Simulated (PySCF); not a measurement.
Gas-phase reaction: 2 Si₂H₅ ⇌ 4 SiH + 3 H₂

Method: PySCF energies plus ideal-gas RRHO corrections (1 bar). † marks an energy on the PBE0/def2-TZVP geometry and frequencies; other levels use their own. MP2 and CCSD(T) freeze the core. 6-31G* has spherical d functions here. Open shells (unrestricted): Si₂H₅ (multiplicity 2), SiH (multiplicity 2, electronic degeneracy 4); the rest are closed-shell singlets. Spin-orbit splitting is ignored; it lowers the true energy and changes the entropy of SiH. B3LYP is the form with VWN-RPA correlation. Si₂H₅: computed as isolated molecules; such fragments, hydroxides, amides, oligomers or adducts are transient or little studied in the gas. MP2 isn't extrapolated to the basis-set limit; its ΔH°(298 K) is 1031.2 kJ in def2-SVP and 1064.4 kJ in def2-TZVPP. CCSD(T) isn't extrapolated to the basis-set limit; its ΔH°(298 K) is 976.2 kJ in def2-SVP and 1005.8 kJ in def2-TZVPP. The harmonic model lacks anharmonicity and excited electronic states, which grow with temperature; levels with a mode under 35 cm⁻¹ are left out. Internal rotation in Si₂H₅ is treated as a harmonic vibration of one conformer, which makes the entropy rough. Warning, large T1 diagnostic: SiH (CCSD(T)/def2-TZVPP†).

```json
[
 {"level": "B3LYP/6-31G*", "ΔE electronic, kJ": "1029", "ΔH°(298 K), kJ": "978", "ΔS°(298 K), J/K": "601", "ΔG°(800 K), kJ": "490"},
 {"level": "CCSD(T)/def2-TZVPP†", "ΔE electronic, kJ": "1055", "ΔH°(298 K), kJ": "1006", "ΔS°(298 K), J/K": "601", "ΔG°(800 K), kJ": "519"},
 {"level": "MP2/def2-TZVPP†", "ΔE electronic, kJ": "1114", "ΔH°(298 K), kJ": "1064", "ΔS°(298 K), J/K": "601", "ΔG°(800 K), kJ": "577"},
 {"level": "PBE/def2-TZVP†", "ΔE electronic, kJ": "1104", "ΔH°(298 K), kJ": "1055", "ΔS°(298 K), J/K": "601", "ΔG°(800 K), kJ": "568"},
 {"level": "PBE0/def2-TZVP", "ΔE electronic, kJ": "1131", "ΔH°(298 K), kJ": "1081", "ΔS°(298 K), J/K": "601", "ΔG°(800 K), kJ": "594"},
 {"level": "ωB97M-V/def2-TZVP†", "ΔE electronic, kJ": "1079", "ΔH°(298 K), kJ": "1030", "ΔS°(298 K), J/K": "601", "ΔG°(800 K), kJ": "543"}
]
```
ΔH° is lowest at B3LYP/6-31G* and highest at PBE0/def2-TZVP. No reference value is set beside these.
